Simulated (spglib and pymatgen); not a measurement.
**Ba₆Nd₂Y(MoO₆)₃ structure problem**

This cell was written in a non-standard basis with a shifted origin.

```yaml
crystal:
  lattice:
    - [9.55160, 4.32900, 0.00000]
    - [-1.92361, 0.00000, 5.77908]
    - [19.10321, 0.00000, 0.00000]
  atoms:
    - { symbol: Ba, position: [0.69758, 0.82750, 0.42397] }
    - { symbol: Ba, position: [0.69878, 0.82750, 0.92337] }
    - { symbol: Ba, position: [0.69778, 0.49340, 0.08997] }
    - { symbol: Ba, position: [0.69858, 0.49340, 0.58957] }
    - { symbol: Ba, position: [0.69878, 0.15930, 0.25557] }
    - { symbol: Ba, position: [0.69758, 0.15930, 0.75617] }
    - { symbol: Mo, position: [0.19818, 0.65760, 0.50477] }
    - { symbol: Mo, position: [0.19818, 0.32920, 0.17477] }
    - { symbol: Mo, position: [0.19818, 0.99340, 0.83977] }
    - { symbol: Nd, position: [0.19818, 0.66000, 0.00647] }
    - { symbol: Nd, position: [0.19818, 0.32680, 0.67307] }
    - { symbol: O, position: [0.19818, 0.85630, 0.43737] }
    - { symbol: O, position: [0.19818, 0.04050, 0.08837] }
    - { symbol: O, position: [0.19818, 0.94630, 0.59117] }
    - { symbol: O, position: [0.66578, 0.65980, 0.27177] }
    - { symbol: O, position: [0.19818, 0.79500, 0.90687] }
    - { symbol: O, position: [0.19818, 0.28110, 0.92967] }
    - { symbol: O, position: [0.19818, 0.46030, 0.56937] }
    - { symbol: O, position: [0.19818, 0.62560, 0.26217] }
    - { symbol: O, position: [0.73058, 0.32700, 0.40777] }
    - { symbol: O, position: [0.73578, 0.99340, 0.07097] }
    - { symbol: O, position: [0.19818, 0.52650, 0.11017] }
    - { symbol: O, position: [0.66058, 0.99340, 0.60857] }
    - { symbol: O, position: [0.19818, 0.70570, 0.74987] }
    - { symbol: O, position: [0.73058, 0.65980, 0.73937] }
    - { symbol: O, position: [0.19818, 0.36120, 0.41737] }
    - { symbol: O, position: [0.19818, 0.19180, 0.77267] }
    - { symbol: O, position: [0.66578, 0.32700, 0.94017] }
    - { symbol: O, position: [0.19818, 0.13050, 0.24217] }
    - { symbol: Y, position: [0.19818, 0.99340, 0.33977] }
```

Reduce this cell to its standard setting and name the space group.

Monoclinic, point group 2/m, Pearson symbol mS60; the primitive cell holds 30 atoms. Sites, in one of the equivalent choices of origin:

Space group C2/m (No. 12); a = 19.103 Å, b = 8.658 Å, c = 6.091 Å, α = γ = 90.00°, β = 108.41°

```csv
atom,site,symmetry,x,y,z
Ba,8j,1,0.3339,0.2503,0.3341
Ba,4g,2,0.0000,0.2502,0.0000
Nd,4i,m,0.1667,0.0000,0.1666
Y,2d,2/m,0.0000,0.5000,0.5000
Mo,2c,2/m,0.5000,0.5000,0.5000
Mo,4i,m,0.1650,0.5000,0.1642
O,8j,1,0.1658,0.2662,0.1664
O,4h,2,0.5000,0.2688,0.5000
O,4i,m,0.2486,0.0000,0.5471
O,4i,m,0.4224,0.0000,0.1322
O,4i,m,0.0899,0.0000,0.7877
O,4i,m,0.0671,0.0000,0.3016
O,4i,m,0.2704,0.0000,0.0331
O,4i,m,0.0976,0.5000,0.3629
```

Coordinates from mp-1228132 of the Materials Project (computed, not measured). (spglib and pymatgen; tolerance 0.01 Å.)
